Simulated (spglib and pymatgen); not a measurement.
# Pr₂Ga₁₂Ni: one structure

A powder of Pr$_{2}$Ga$_{12}$Ni is tetragonal.

Simulated powder pattern, Cu Kα, λ = 1.54184 Å (kinematic, ideal powder, no thermal factors, no anomalous dispersion; the 18 strongest lines at most, above 1 %, up to 2θ = 90°):

```
2θ (°)  I/Imax (%)
------  ----------
30.94           52
31.71          100
34.31           13
35.10           11
37.44           13
37.56           28
40.45           36
40.52           11
41.48           12
42.26           61
45.89           23
51.27           14
53.29           27
55.90           11
61.31           13
68.55           20
70.68           12
87.48           10
```

Index the lines and give the lattice centring and cell parameters.

Centring P, a = 6.0481 Å, b = 6.0481 Å, c = 15.6817 Å, α = 90.00°, β = 90.00°, γ = 90.00°. Lines: 30.94° (114), 31.71° (202), 34.31° (006), 35.10° (212), 37.44° (213), 37.56° (204), 40.45° (116), 40.52° (214), 41.48° (205), 42.26° (220), 45.89° (206), 51.27° (118), 53.29° (314), 55.90° (208), 61.31° (400), 68.55° (318), 70.68° (422), 87.48° (2 2 12). The structure behind the pattern has space group P4/nbm, origin choice 1 (No. 125); the lines alone need not fix it.

Structure: Materials Project mp-1194385, relaxed with DFT. Worked out with spglib and pymatgen to 0.01 Å.
